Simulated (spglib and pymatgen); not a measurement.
Total pair distribution g(r) of the ideal crystal, all pairs weighted alike, broadened by a Gaussian of σ = 0.08 Å:

| r (Å) | g(r) |
|---|---|
| 2.1 | 0.00 |
| 2.2 | 0.08 |
| 2.3 | 1.01 |
| 2.4 | 3.37 |
| 2.5 | 3.01 |
| 2.6 | 0.94 |
| 2.7 | 2.12 |
| 2.8 | 4.23 |
| 2.9 | 2.11 |
| 3.0 | 0.45 |
| 3.1 | 0.37 |
| 3.2 | 0.14 |
| 3.3 | 0.14 |
| 3.4 | 0.74 |
| 3.5 | 1.04 |
| 3.6 | 0.38 |
| 3.7 | 0.15 |
| 3.8 | 0.54 |
| 3.9 | 1.14 |
| 4.0 | 0.81 |
| 4.1 | 0.39 |
| 4.2 | 0.75 |
| 4.3 | 1.10 |
| 4.4 | 0.86 |
| 4.5 | 0.98 |
| 4.6 | 1.63 |
| 4.7 | 1.51 |
| 4.8 | 1.93 |
| 4.9 | 1.86 |
| 5.0 | 0.96 |
| 5.1 | 0.95 |
| 5.2 | 1.34 |
| 5.3 | 0.92 |
| 5.4 | 0.96 |
| 5.5 | 1.12 |
| 5.6 | 0.71 |
| 5.7 | 0.35 |
| 5.8 | 0.25 |
| 5.9 | 0.24 |
| 6.0 | 0.72 |

Question: Pick the candidate that matches the pair distribution.
A) SiRh2, Pnma (No. 62), a = 5.4574 Å, b = 3.9259 Å, c = 7.3761 Å, α = β = γ = 90.00°
B) Si2Rh3, P-3m1 (No. 164), a = b = 3.9695 Å, c = 5.0621 Å, α = β = 90.00°, γ = 120.00°
C) SiRh, Pnma (No. 62), a = 5.5485 Å, b = 3.0880 Å, c = 6.3882 Å, α = β = γ = 90.00°
D) Si2Mo, I4/mmm (No. 139), a = b = 3.2043 Å, c = 7.8162 Å, α = β = γ = 90.00°

Answer: A, SiRh2, Pnma (No. 62), a = 5.4574 Å, b = 3.9259 Å, c = 7.3761 Å, α = β = γ = 90.00°

Other candidates: Si2Rh3, DFT-relaxed, Materials Project mp-1207013; Si2Mo, DFT-relaxed, Materials Project mp-2592; SiRh, DFT-relaxed, Materials Project mp-818.

Coordinates from mp-20418 of the Materials Project (computed, not measured). Analysis: spglib and pymatgen, 0.01 Å.
